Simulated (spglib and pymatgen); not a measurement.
```cif
data_Ag2In2P4Se12
_chemical_formula_sum 'In2 Ag2 P4 Se12'
_space_group_name_H-M_alt 'P-31c'
_space_group_IT_number 163
_space_group_name_Hall '-P 3 2c'
_cell_length_a 6.58872
_cell_length_b 6.58872
_cell_length_c 14.51091
_cell_angle_alpha 90.000
_cell_angle_beta 90.000
_cell_angle_gamma 120.000
loop_
_atom_site_label
_atom_site_type_symbol
_atom_site_symmetry_multiplicity
_atom_site_Wyckoff_symbol
_atom_site_fract_x
_atom_site_fract_y
_atom_site_fract_z
_atom_site_occupancy
In1 In 2 a 0.00000 0.00000 0.25000 1
Ag1 Ag 2 d 0.66667 0.33333 0.25000 1
P1 P 4 f 0.33333 0.66667 0.17129 1
Se1 Se 12 i 0.01812 0.33872 0.37307 1
```

Problem. Which lines does a powder of this crystal give with Cu Kα radiation (λ = 1.54184 Å)?

Solution. Simulated powder pattern, Cu Kα, λ = 1.54184 Å (kinematic, ideal powder, no thermal factors, no anomalous dispersion; the 30 strongest lines at most, above 1 %, up to 2θ = 90°):

```
2θ (°)  I/Imax (%)                       hkl
------  ----------  ------------------------
12.20           45                    (0002)
19.79          2.1                (1 0 -1 2)
24.12          9.0                (1 0 -1 3)
24.54          8.9                    (0004)
29.17          2.0                (1 0 -1 4)
29.78          100    (2 -1 -1 2)+(1 1 -2 2)
31.97          2.9                (2 0 -2 1)
34.68          7.2                (1 0 -1 5)
36.85           47    (2 -1 -1 4)+(1 1 -2 4)
46.08          2.4    (2 1 -3 3)+(3 -1 -2 3)
46.59           24    (1 1 -2 6)+(2 -1 -1 6)
47.82           32                (3 0 -3 0)
49.55          7.5                (3 0 -3 2)
50.30          7.1                    (0008)
52.89          3.1    (3 -1 -2 5)+(2 1 -3 5)
54.47          5.1                (3 0 -3 4)
54.73          2.4                (2 0 -2 7)
57.36           14    (2 2 -4 2)+(4 -2 -2 2)
61.67          2.2    (4 -1 -3 3)+(3 1 -4 3)
61.86          9.6    (2 2 -4 4)+(4 -2 -2 4)
62.11          2.6    (3 -1 -2 7)+(2 1 -3 7)
67.40          2.9    (3 1 -4 5)+(4 -1 -3 5)
68.98          7.1    (4 -2 -2 6)+(2 2 -4 6)
70.97          7.1  (2 -1 -1 10)+(1 1 -2 10)
71.93           14                (3 0 -3 8)
77.83           11    (5 -1 -4 2)+(4 1 -5 2)
81.78          8.4    (5 -1 -4 4)+(4 1 -5 4)
85.55          5.6  (2 -1 -1 12)+(1 1 -2 12)
88.27          7.1    (4 1 -5 6)+(5 -1 -4 6)
89.18          5.0                (3 3 -6 0)
```

Coordinates from mp-20902 of the Materials Project (computed, not measured). (spglib and pymatgen; tolerance 0.01 Å.)
